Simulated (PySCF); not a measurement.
Ligand exchange on a metal centre used in film growth or etching (Mo Cl-CH3). Isolated molecules, 0 K electronic values unless said otherwise. One relaxed conformer stands for each flexible species; it need not be the lowest.

The charge on the central atom (Mulliken) from two functionals at the same geometries (PBE-D3(BJ)/def2-SVP), both in PySCF: PBE-D3(BJ)/def2-TZVP and TPSSh-D3(BJ)/def2-TZVP. 

```
species                                      PBE-D3(BJ)/def2-TZVP (e)  TPSSh-D3(BJ)/def2-TZVP (e)
-------------------------------------------  ------------------------  --------------------------
0 of 6 Cl replaced by CH3 ([Mo(Cl)6])                            0.69                        0.78
2 of 6 Cl replaced by CH3 ([Mo(Cl)4(CH3)2])                      0.64                        0.67
3 of 6 Cl replaced by CH3 ([Mo(Cl)3(CH3)3])                      0.65                        0.66
4 of 6 Cl replaced by CH3 ([Mo(Cl)2(CH3)4])                      0.67                        0.64
5 of 6 Cl replaced by CH3                                        0.77                        0.73
6 of 6 Cl replaced by CH3                                        0.88                        0.82
```

Over these rows, drawn at random from the members with no instability flagged (it was tested for open shells, ions and some series alone), PBE minus TPSSh-D3(BJ): mean 0.00 e, from -0.09 e to +0.06 e.
